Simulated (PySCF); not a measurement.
Delta-SCF ions had no search for a lower state. Excitations are Tamm–Dancoff values on a coarser integration grid. The basis has no diffuse functions, so Rydberg states are missing or too high.

## CH$_{6}$O$_{2}$Si, SMILES `CO[SiH2]O` (C–O–Si–O torsion -165°, O–Si–O–H torsion 55°) (charge 0, multiplicity 1)

Calculation: ωB97X-D3(BJ)/def2-TZVP // B3LYP-D3(BJ)/def2-TZVP in PySCF.

```
Item                                                                     Result
--------------------------------------  ---------------------------------------
HOMO                                                                  -10.69 eV
dipole moment                                                            1.93 D
HOMO–LUMO gap                                                          13.19 eV
LUMO                                                                    2.51 eV
S1 excitation (TDA)                                                     7.88 eV
S1 oscillator strength                                                    0.003
T1 excitation (TDA)                                                     7.54 eV
S1–T1 gap (TDA)                                                         0.34 eV
vertical ionisation energy (Delta-SCF)                                 10.71 eV
total energy                                                       -13113.15 eV
cost                                    about 110 core-seconds (a rough figure)
```

```xyz
10

C     -1.4140     0.5526     0.4121
O     -0.1230     0.6961    -0.1567
Si     0.7630    -0.5298    -0.7944
O      2.3118    -0.0263    -0.9766
H     -1.6371     1.4556     0.9803
H     -1.4628    -0.3078     1.0878
H     -2.1745     0.4324    -0.3650
H      0.6522    -1.6935     0.1230
H      0.3124    -0.8987    -2.1512
H      2.7720     0.3192    -0.2076
```
